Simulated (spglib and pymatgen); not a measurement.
A powder of SmPdPb is hexagonal.

Simulated powder pattern, Cu Kα, λ = 1.54184 Å (kinematic, ideal powder, no thermal factors, no anomalous dispersion; the 18 strongest lines at most, above 1 %, up to 2θ = 90°):

```tsv
2θ (°)	I/Imax (%)
21.87	5.7
31.90	100
34.66	68
35.37	53
40.29	33
41.97	28
44.59	23
48.91	8.2
54.17	10
54.68	5.9
58.16	26
59.59	6.6
61.65	18
64.71	31
68.32	6.0
74.15	9.1
75.71	7.0
83.64	10
```

### Question
Assign Miller indices and find the cell.

### Answer
Centring P, a = 7.754 Å, b = 7.754 Å, c = 4.064 Å, α = 90.00°, β = 90.00°, γ = 120.00°. Lines: 21.87° (0001), 31.90° (1 1 -2 1), 34.66° (2 0 -2 1), 35.37° (2 1 -3 0), 40.29° (3 0 -3 0), 41.97° (2 1 -3 1), 44.59° (0002), 48.91° (3 1 -4 0), 54.17° (3 1 -4 1), 54.68° (4 0 -4 0), 58.16° (2 1 -3 2), 59.59° (4 0 -4 1), 61.65° (3 0 -3 2), 64.71° (3 2 -5 1), 68.32° (3 1 -4 2), 74.15° (1 1 -2 3), 75.71° (2 0 -2 3), 83.64° (5 1 -6 1). The structure behind the pattern has space group P-62m (No. 189); the lines alone need not fix it.

Coordinates from mp-1079245 of the Materials Project (computed, not measured). By spglib and pymatgen, symprec 0.01 Å.
